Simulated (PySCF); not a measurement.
Gas-phase reaction: Na₂ + Cl₂ ⇌ 2 NaCl

Energies from PySCF, thermal terms from the rigid-rotor harmonic-oscillator model, ideal gas at 1 bar. Table values come from the NASA 1993 polynomials. After a fit of one offset per element over all species, the range-separated, M06-2X, PBE0/def2-QZVP and CCSD(T)/def2-TZVPP enthalpies, where run, lie to one side of the table for Na₂ (-22 kJ/mol): a fault of the table's entry, another state or a shared error of the levels is possible; this was not checked at source. † marks an energy on the PBE0/def2-TZVP geometry and frequencies; other levels use their own. CCSD(T) freezes the core. 6-31G* has spherical d functions here. All species are closed-shell singlets. For Na the outer core is correlated in a valence basis, which is rough. CCSD(T) isn't extrapolated to the basis-set limit; its ΔH°(298 K) is -473.2 kJ in def2-SVP and -479.3 kJ in def2-TZVPP. The harmonic model lacks anharmonicity and excited electronic states, which grow with temperature; levels with a mode under 35 cm⁻¹ are left out. The table's entry may be an old estimate for Na₂ (not checked at source).

```
level                ΔH°(298 K), kJ  minus table  ΔG°(1800 K), kJ
-------------------  --------------  -----------  ---------------
table                        -504.9            -           -515.9
CCSD(T)/def2-TZVPP†          -479.3         25.6           -491.6
HF/6-31G*                    -540.3        -35.4           -553.2
PBE/def2-SVP                 -450.0         54.9           -457.3
PBE/def2-TZVP†               -435.7         69.2           -448.1
PBE0/def2-QZVP†              -465.5         39.4           -477.8
PBE0/def2-TZVP               -463.3         41.6           -475.6
ωB97M-V/def2-TZVP†           -488.4         16.5           -500.8
ωB97X-V/def2-TZVP†           -499.6          5.3           -511.9
```
